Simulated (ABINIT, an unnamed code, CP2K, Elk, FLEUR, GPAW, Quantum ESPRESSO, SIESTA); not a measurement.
## One structure in several programs: TePd (P1, 4 atoms in the cell)

Self-consistent single point, at a second geometry (lattice scaled by 0.98). First geometry:

```yaml
crystal:
  lattice:
    - [4.18201, 0.00000, 0.00000]
    - [-2.09101, 3.62173, 0.00000]
    - [0.00000, 0.00000, 5.73800]
  atoms:
    - { symbol: Te, position: [0.32786, 0.67168, 0.24168] }
    - { symbol: Te, position: [0.67485, 0.32971, 0.75134] }
    - { symbol: Pd, position: [0.99986, 0.99754, 0.00645] }
    - { symbol: Pd, position: [0.99743, 0.00107, 0.50053] }
```

Shared settings, as the unnamed code writes them: kpoints.mp_grid.grid = 5 5 3; scf.occupations.method = fermi_dirac; scf.occupations.width = 0.05 eV. Potentials and cutoffs stand in the table.

```json
[
 {"code": "SIESTA", "model": "GGA PBEsol, numerical atomic orbitals DZP, PseudoDojo PBEsol standard norm-conserving potentials (rewritten from UPF to PSML)", "ΔF from the first geometry (meV/atom)": "0.1", "pressure (GPa)": "3.94", "largest force (eV/Å)": "0.569", "cutoff": "grid 400 Ry"},
 {"code": "FLEUR", "model": "PBEsol, all-electron FLAPW (FLEUR), scalar-relativistic valence", "ΔF from the first geometry (meV/atom)": "0.8", "pressure (GPa)": "–", "largest force (eV/Å)": "–", "cutoff": "Kmax 4.2 1/bohr"},
 {"code": "CP2K", "model": "PBEsol, GPW, DZVP-MOLOPT-SR-GTH basis, GTH-PBE potentials (GTH_POTENTIALS)", "ΔF from the first geometry (meV/atom)": "29.8", "pressure (GPa)": "7.93", "largest force (eV/Å)": "0.561", "cutoff": "grid 500 Ry"},
 {"code": "Elk", "model": "PBEsol, all-electron FP-LAPW, Elk's shipped species files, APW+lo basis with extra local orbitals", "ΔF from the first geometry (meV/atom)": "-6.6", "pressure (GPa)": "–", "largest force (eV/Å)": "–", "cutoff": "rgkmax 7.5"},
 {"code": "GPAW", "model": "PBEsol, GPAW PAW datasets PBEsol (made by gpaw-setup)", "ΔF from the first geometry (meV/atom)": "-4.0", "pressure (GPa)": "3.11", "largest force (eV/Å)": "0.444", "cutoff": "600 eV"},
 {"code": "unnamed code", "model": "PBEsol, PAW files made with PBE", "ΔF from the first geometry (meV/atom)": "-0.9", "pressure (GPa)": "3.55", "largest force (eV/Å)": "0.454", "cutoff": "default"},
 {"code": "ABINIT", "model": "PBEsol, PAW (JTH v2.0 PBE PAW, files made for PBE)", "ΔF from the first geometry (meV/atom)": "8.1", "pressure (GPa)": "4.83", "largest force (eV/Å)": "0.487", "cutoff": "48 Ry"},
 {"code": "Quantum ESPRESSO", "model": "PBEsol, GBRV 1.5 ultrasoft (PBESOL) pseudopotentials", "ΔF from the first geometry (meV/atom)": "9.6", "pressure (GPa)": "5.15", "largest force (eV/Å)": "0.494", "cutoff": "40 Ry"}
]
```

Size of the force on each atom (eV/Å): Sizes of forces hide their directions.

```tsv
code	Te1	Te2	Pd3	Pd4
SIESTA	0.569	0.389	0.479	0.148
CP2K	0.561	0.383	0.443	0.134
GPAW	0.444	0.292	0.378	0.124
unnamed code	0.454	0.295	0.382	0.123
ABINIT	0.487	0.319	0.403	0.121
Quantum ESPRESSO	0.494	0.325	0.414	0.126
```

A dash marks a value that a program does not give, or that is left out as unsure.

On the unnamed code's run: spin-orbit coupling is off. Spin polarisation is off.

The spread over the programs that give each value: ΔF from the first geometry within 36.4 meV/atom; pressure within 4.82 GPa; largest force within 0.125 eV/Å.

SIESTA and CP2K use small atom-centred bases, whose incompleteness enters pressures, forces and empty levels differently from a plane-wave cutoff. FLEUR and Elk treat all electrons, but the usual bases taken here (sphere radii, linearisation, local orbitals, empty states) were not tested for convergence, so the values are no reference for the others. The unnamed code's pressure is given at a fixed set of plane waves, as the other plane-wave codes print theirs; with its correction for the finite basis it is 3.60 GPa. In the pressure, CP2K (by 3.74) and GPAW (by 1.08) lie more than 1 GPa from the median of the plane-wave programs. In the force vectors, SIESTA (by 0.099) and CP2K (by 0.092) lie more than 0.08 eV/Å from the median of the plane-wave programs.

The shared mesh is coarse (it stands for a supercell whose shortest vector is 17 Å), so the values are not converged in it.

The starting cell comes from a database of computed structures (which also holds hypothetical and non-ambient phases and stackings), without a prior relaxation at this level. Its atoms were displaced at random from the sites of space group no. 194. For this run, on top of that: lattice scaled by 0.98.

Keys are those of the unnamed code.
